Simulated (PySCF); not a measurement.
Gas-phase reaction: 6 C₄H₆ (butadiene) → 2 C₆H₆ + 3 C₄H₈ (isobutene)

Computed with PySCF and rigid-rotor harmonic-oscillator thermochemistry at 1 bar. The comparison is the NASA 1993 polynomial table, which mixes measured and estimated data. † marks an energy on the PBE0/def2-TZVP geometry and frequencies; other levels use their own. All species are closed-shell singlets. B3LYP is the form with VWN-RPA correlation.

B3LYP/def2-TZVP† gives ΔH°(298 K) = -504.4 kJ.

Task: What does PBE/def2-SVP give, and where does the table lie?

Result: PBE/def2-SVP: -598.2 kJ. Table: -545.5 kJ.
